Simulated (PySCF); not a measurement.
Gas-phase reaction: 3 SnF4 + N = 3 SnF3 + NF3

Energies from PySCF, thermal terms from the rigid-rotor harmonic-oscillator model, ideal gas at 1 bar. † marks an energy on the PBE0/def2-TZVP geometry and frequencies; other levels use their own. Open shells (unrestricted): N (multiplicity 4), SnF3 (multiplicity 2); the rest are closed-shell singlets. B3LYP is the form with VWN-RPA correlation. Sn: scalar-relativistic def2 core potential, no spin-orbit coupling. SnF3: computed as isolated molecules; such fragments, hydroxides, amides, oligomers or adducts are transient or little studied in the gas. The harmonic model lacks anharmonicity and excited electronic states, which grow with temperature; levels with a mode under 35 cm⁻¹ are left out.

```tsv
level	ΔE electronic, kJ	ΔH°(298 K), kJ	ΔS°(298 K), J/K	ΔG°(1400 K), kJ
B3LYP/def2-TZVP†	402	404	81	311
BLYP/def2-TZVP†	320	322	81	228
HF/def2-TZVP†	743	745	81	652
M06-2X/def2-TZVP†	485	487	81	394
PBE/def2-SVP	249	249	80	155
PBE0/def2-SVP†	349	351	81	258
r2SCAN/def2-TZVP†	417	419	81	325
```
ΔH° is lowest at PBE/def2-SVP and highest at HF/def2-TZVP†. No reference value is set beside these.
